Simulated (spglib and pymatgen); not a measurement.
Simulated powder pattern, Cu Kα, λ = 1.54184 Å (kinematic, ideal powder, no thermal factors, no anomalous dispersion; the 14 strongest lines at most, above 1 %, up to 2θ = 90°):

| 2θ (°) | I/Imax (%) |
|---|---|
| 27.96 | 21 |
| 31.48 | 15 |
| 36.72 | 38 |
| 37.36 | 100 |
| 38.67 | 9.3 |
| 45.66 | 26 |
| 49.64 | 28 |
| 54.86 | 6.8 |
| 60.41 | 18 |
| 66.97 | 8.0 |
| 67.39 | 19 |
| 78.11 | 13 |
| 79.28 | 8.0 |
| 79.67 | 11 |

Problem. To which candidate does the pattern belong?
A. Ho(BRh)4, P4₂/nmc, origin choice 1 (No. 137), a = b = 5.3344 Å, c = 7.4425 Å, α = β = γ = 90.00°
B. Ho2(B2Rh3)3, P6/mmm (No. 191), a = b = 5.5587 Å, c = 8.5252 Å, α = β = 90.00°, γ = 120.00°
C. Ho2P7Rh12, P-3 (No. 147), a = b = 9.5172 Å, c = 3.8497 Å, α = β = 90.00°, γ = 120.00°

Solution. B, Ho2(B2Rh3)3, P6/mmm (No. 191), a = b = 5.5587 Å, c = 8.5252 Å, α = β = 90.00°, γ = 120.00°

Other candidates: Ho2P7Rh12, DFT-relaxed, Materials Project mp-1224115; Ho(BRh)4, DFT-relaxed, Materials Project mp-1189784.

Coordinates from mp-1224217 of the Materials Project (computed, not measured). By spglib and pymatgen, symprec 0.01 Å.
